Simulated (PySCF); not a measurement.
Gas-phase reaction: Mo₂O₆ + 4 F₂ = 2 MoOF₄ + 4 O

Computed with PySCF and rigid-rotor harmonic-oscillator thermochemistry at 1 bar. † marks an energy on the PBE0/def2-TZVP geometry and frequencies. CCSD(T) freezes the core. Open shells (unrestricted): O (multiplicity 3, electronic degeneracy 9); the rest are closed-shell singlets. Spin-orbit splitting is ignored; it lowers the true energy and changes the entropy of O. Mo: scalar-relativistic def2 core potential, no spin-orbit coupling. CCSD(T) isn't extrapolated to the basis-set limit. The harmonic model lacks anharmonicity and excited electronic states, which grow with temperature; levels with a mode under 35 cm⁻¹ are left out. Soft modes under 120 cm⁻¹ make the harmonic entropy rough for Mo₂O₆, MoOF₄. Warning, large T1 diagnostic: Mo₂O₆, MoOF₄ (CCSD(T)/def2-SVP†).

ΔH° and ΔS° at 298 K: BLYP/def2-TZVP† -394 kJ, 128 J/K; CCSD(T)/def2-SVP† -593 kJ, 128 J/K; HF/def2-TZVP† -1570 kJ, 128 J/K; PBE/def2-TZVP† -324 kJ, 128 J/K; r2SCAN/def2-TZVP† -544 kJ, 128 J/K.

Problem. With the heat capacities included, give log10 K (1 bar) at 600, 800, 1600, 1800, 2000 K from BLYP/def2-TZVP†, CCSD(T)/def2-SVP†, HF/def2-TZVP†, PBE/def2-TZVP†, r2SCAN/def2-TZVP†.

Solution. 
| T (K) | BLYP/def2-TZVP† | CCSD(T)/def2-SVP† | HF/def2-TZVP† | PBE/def2-TZVP† | r2SCAN/def2-TZVP† |
|---|---|---|---|---|---|
| 600 | 41.3 | 58.7 | 143.7 | 35.2 | 54.3 |
| 800 | 33.0 | 46.0 | 109.8 | 28.4 | 42.8 |
| 1600 | 20.8 | 27.3 | 59.2 | 18.5 | 25.7 |
| 1800 | 19.5 | 25.3 | 53.7 | 17.5 | 23.9 |
| 2000 | 18.5 | 23.7 | 49.2 | 16.7 | 22.4 |
